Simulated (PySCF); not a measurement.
Gas-phase reaction: 2 (CH₃)₃SiH + Si → 2 vinylsilane + (CH₃)₂SiH₂

Energies from PySCF, thermal terms from the rigid-rotor harmonic-oscillator model, ideal gas at 1 bar. † marks an energy on the PBE0/def2-TZVP geometry and frequencies; other levels use their own. MP2 freezes the core. 6-31G* has spherical d functions here. Open shells (unrestricted): Si (multiplicity 3, electronic degeneracy 9); the rest are closed-shell singlets. Spin-orbit splitting is ignored; it lowers the true energy and changes the entropy of Si. B3LYP is the form with VWN-RPA correlation. MP2 isn't extrapolated to the basis-set limit; its ΔH°(298 K) is -33.3 kJ in def2-SVP and -36.4 kJ in def2-TZVPP. The harmonic model lacks anharmonicity and excited electronic states, which grow with temperature; levels with a mode under 35 cm⁻¹ are left out. Internal rotation in (CH₃)₃SiH, vinylsilane, (CH₃)₂SiH₂ is treated as a harmonic vibration of one conformer, which makes the entropy rough.

ΔH° and ΔS° at 298 K: B3LYP/6-31G* -54 kJ, 36 J/K; M06-2X/def2-TZVP† -50 kJ, 39 J/K; MP2/def2-SVP† -33 kJ, 39 J/K; MP2/def2-TZVPP† -36 kJ, 39 J/K; PBE0/def2-TZVP -34 kJ, 39 J/K; r2SCAN/def2-TZVP† -45 kJ, 39 J/K.

Question: With the heat capacities included, give log10 K (1 bar) at 600, 1000, 1200, 1600, 2500 K from B3LYP/6-31G*, M06-2X/def2-TZVP†, MP2/def2-SVP†, MP2/def2-TZVPP†, PBE0/def2-TZVP, r2SCAN/def2-TZVP†.

Answer: 
| T (K) | B3LYP/6-31G* | M06-2X/def2-TZVP† | MP2/def2-SVP† | MP2/def2-TZVPP† | PBE0/def2-TZVP | r2SCAN/def2-TZVP† |
|---|---|---|---|---|---|---|
| 600 | 6.5 | 6.3 | 4.8 | 5.1 | 4.9 | 5.9 |
| 1000 | 4.6 | 4.4 | 3.6 | 3.7 | 3.6 | 4.2 |
| 1200 | 4.1 | 4.0 | 3.3 | 3.4 | 3.3 | 3.8 |
| 1600 | 3.5 | 3.4 | 2.9 | 3.0 | 2.9 | 3.3 |
| 2500 | 2.8 | 2.8 | 2.4 | 2.5 | 2.4 | 2.7 |
